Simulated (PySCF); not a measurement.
Gas-phase reaction: CF₄ + 5 CH₄ ⇌ 4 HF + 2 C₃H₈

Energies from PySCF (xtb for GFN2), thermal terms from the rigid-rotor harmonic-oscillator model, ideal gas at 1 bar. 'Table' is the NASA 1993 thermochemical table (part measured, part estimated). † marks an energy on the PBE0/def2-TZVP geometry and frequencies; other levels use their own. 6-31G* has spherical d functions here. All species are closed-shell singlets. B3LYP is the form with VWN-RPA correlation. The harmonic model lacks anharmonicity and excited electronic states, which grow with temperature; levels with a mode under 35 cm⁻¹ are left out. Internal rotation in C₃H₈ is treated as a harmonic vibration of one conformer, which makes the entropy rough.

| level | ΔH°(298 K), kJ | minus table | ΔG°(2000 K), kJ |
|---|---|---|---|
| table | 6.5 | - | -115.0 |
| B3LYP/6-31G* | 275.1 | 268.6 | 147.4 |
| B3LYP/def2-TZVP† | 84.6 | 78.1 | -41.0 |
| BLYP/def2-TZVP† | 95.3 | 88.8 | -30.3 |
| GFN2-xTB | 162.1 | 155.6 | 41.0 |
| PBE0/def2-SVP† | 142.4 | 135.9 | 16.8 |
| LDA/def2-TZVP† | 72.0 | 65.5 | -53.6 |
| ωB97X-V/def2-TZVP† | 72.2 | 65.7 | -53.4 |
